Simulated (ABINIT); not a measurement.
ABINIT 10.0.3, DFT, PBE, plane waves, JTH v2.0 PBE PAW: cubic fluorite HfO2, atoms displaced (Hf8O16), 24 atoms. Basis and mesh were picked for this test and aren't claimed converged.

```json
{
 "cell": "7.18, 7.18, 7.18 Å; 60, 60, 60°",
 "distance_to_the_nearest_atom": "2.12 to 2.20 Å",
 "task": "scf",
 "ecut": "17.5 Ha",
 "pawecutdg": "35 Ha",
 "nband": "112",
 "k mesh (ngkpt)": "1×1×1",
 "shiftk": "0×0×0",
 "nstep": "100",
 "tolvrs": "1e-09",
 "occopt": "1",
 "diemac": "5",
 "prtwf": "0",
 "prtden": "0",
 "paral_kgb": "1",
 "ranks over k-points and spins (np_spkpt)": "1",
 "ranks over bands (npband)": "8",
 "ranks over FFT planes (npfft)": "1",
 "iscf": "17 (default)",
 "npulayit": "7 (default)",
 "diemix": "0.7 (default)",
 "dielng": "1.07748 (default)",
 "kptopt": "1 (default)",
 "k-points after symmetry": "1",
 "bands": "112",
 "symmetry_operations": "1"
}
```

Settings of this run: bandpp = 14, wfoptalg = 111, nline = 4; 8 ranks.

```
iteration  deltaE (Ha)     residm      nres2
---------  -----------  ---------  ---------
1           -6.477E+02  1.996E+01  1.369E+04
2           -4.889E+01  4.381E+01  1.983E+03
3            2.076E+01  5.712E-02  2.345E+02
4            6.569E+00  6.915E+00  5.209E+02
5           -1.018E+00  3.892E+01  8.200E+01
6           -6.495E-01  8.062E-02  6.027E+01
7            8.712E-02  4.442E+01  5.297E+01
8            5.747E-01  1.547E-02  5.749E+01
9            4.584E-01  4.866E-01  2.437E+01
10           6.296E-01  4.328E+01  1.737E+01
11          -3.560E-01  1.081E-02  1.994E+01
12          -1.629E-02  6.350E-01  1.588E+01
13           1.415E-02  4.127E+01  8.104E+00
14          -3.033E-01  5.902E-03  1.342E+01
…                    …          …          …
51          -2.194E-02  7.031E-01  4.464E+00
52           2.155E-02  4.655E+01  3.919E+00
53          -4.792E-03  3.190E-03  4.885E+00
54          -2.218E-02  1.596E+00  4.000E+00
55           1.869E-02  4.376E+01  1.747E+00
56          -4.609E-03  3.623E-03  5.075E+00
57          -2.245E-02  9.477E+00  1.395E+00
58          -7.690E-04  3.026E+01  5.178E+00
…                    …          …          …
93           3.205E-02  4.629E+01  5.138E+00
94           8.095E-03  4.191E-03  3.088E+00
95          -1.947E-02  3.955E+01  3.492E+00
96           7.973E-03  7.155E-02  3.007E+00
97           5.927E-02  4.613E+01  7.739E+00
98          -4.685E-02  3.092E-03  5.420E+00
99          -5.444E-02  5.807E-01  1.124E+01
100          4.303E-02  4.689E+01  4.750E+00
```

It was not converged within nstep = 100 iterations.

What should be changed so that self-consistency is reached?

This is not unique; one that fits is wfoptalg = 114 (14 SCF iterations), all else kept. The other changes of this size gave: nline = 3 (not converged).
